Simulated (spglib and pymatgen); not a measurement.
```cif
data_I12Rb4Te2
_chemical_formula_sum 'Rb4 Te2 I12'
_space_group_name_H-M_alt 'P4/mnc'
_space_group_IT_number 128
_space_group_name_Hall '-P 4 2n'
_cell_length_a 8.10855
_cell_length_b 8.10855
_cell_length_c 12.27226
_cell_angle_alpha 90.000
_cell_angle_beta 90.000
_cell_angle_gamma 90.000
loop_
_atom_site_label
_atom_site_type_symbol
_atom_site_symmetry_multiplicity
_atom_site_Wyckoff_symbol
_atom_site_fract_x
_atom_site_fract_y
_atom_site_fract_z
_atom_site_occupancy
Rb1 Rb 4 d 0.00000 0.50000 0.25000 1
Te1 Te 2 a 0.00000 0.00000 0.00000 1
I1 I 4 e 0.00000 0.00000 0.24200 1
I2 I 8 h 0.20335 0.30312 0.00000 1
```

**Question.** Compute the powder pattern for Cu Kα radiation (λ = 1.54184 Å).

**Answer.** Simulated powder pattern, Cu Kα, λ = 1.54184 Å (kinematic, ideal powder, no thermal factors, no anomalous dispersion; the 30 strongest lines at most, above 1 %, up to 2θ = 90°):

```csv
2θ (°),I/Imax (%),hkl
13.09,16,(101)
14.43,8.5,(002)
15.45,8.4,(110)
24.55,19,(210)
25.62,9.3,(211)
26.35,100,(202)
28.59,25,(212)
29.11,42,(004)
31.20,49,(220)
34.99,9.9,(310)
38.43,11,(214)
43.19,39,(224)
44.70,12,(400)
46.14,8.8,(314)
46.16,8.7,(410)
48.62,15,(412)
49.94,16,(206)
50.33,5.9,(420)
51.28,4.9,(216)
52.64,10,(422)
54.23,13,(404)
55.50,10,(414)
59.19,7.0,(424)
60.34,5.0,(008)
65.89,6.0,(416)
67.34,5.0,(530)
69.28,5.1,(532)
69.50,9.1,(228)
72.57,4.5,(612)
74.99,7.3,(534)
```

The structure is the DFT-relaxed one (GGA, GGA+U or r2SCAN) of Materials Project entry mp-28070. (spglib and pymatgen; tolerance 0.01 Å.)
